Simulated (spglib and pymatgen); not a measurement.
A powder of CaTiO$_{3}$ is trigonal.

Simulated powder pattern, Cu Kα, λ = 1.54184 Å (kinematic, ideal powder, no thermal factors, no anomalous dispersion; the 18 strongest lines at most, above 1 %, up to 2θ = 90°):

| 2θ (°) | I/Imax (%) |
|---|---|
| 17.53 | 7.6 |
| 22.51 | 31 |
| 30.48 | 100 |
| 33.56 | 62 |
| 38.11 | 25 |
| 45.96 | 41 |
| 49.65 | 47 |
| 52.12 | 12 |
| 58.10 | 33 |
| 60.00 | 29 |
| 64.65 | 10 |
| 65.47 | 7.5 |
| 70.53 | 8.8 |
| 73.70 | 6.0 |
| 74.84 | 5.8 |
| 78.75 | 10 |
| 81.52 | 6.1 |
| 84.56 | 8.4 |

### Question
What lattice and cell parameters give these lines?

### Answer
Centring R, a = 5.341 Å, b = 5.341 Å, c = 15.174 Å, α = 90.00°, β = 90.00°, γ = 120.00°. Lines: 17.53° (0003), 22.51° (0 1 -1 2), 30.48° (1 0 -1 4), 33.56° (1 1 -2 0), 38.11° (2 -1 -1 3)+(1 1 -2 3), 45.96° (0 2 -2 4), 49.65° (2 -1 -1 6)+(1 1 -2 6), 52.12° (0 1 -1 8), 58.10° (3 -1 -2 4)+(2 1 -3 4), 60.00° (3 0 -3 0), 64.65° (1 0 -1 10), 65.47° (1 1 -2 9)+(2 -1 -1 9), 70.53° (2 2 -4 0), 73.70° (3 -2 -1 8)+(1 2 -3 8), 74.84° (0 2 -2 10), 78.75° (1 3 -4 4)+(4 -3 -1 4), 81.52° (2 2 -4 6)+(4 -2 -2 6), 84.56° (2 1 -3 10)+(3 -1 -2 10). The structure behind the pattern has space group R-3, hexagonal axes (No. 148); the lines alone need not fix it.

The structure is the DFT-relaxed one (GGA, GGA+U or r2SCAN) of Materials Project entry mp-754701. By spglib and pymatgen, symprec 0.01 Å.
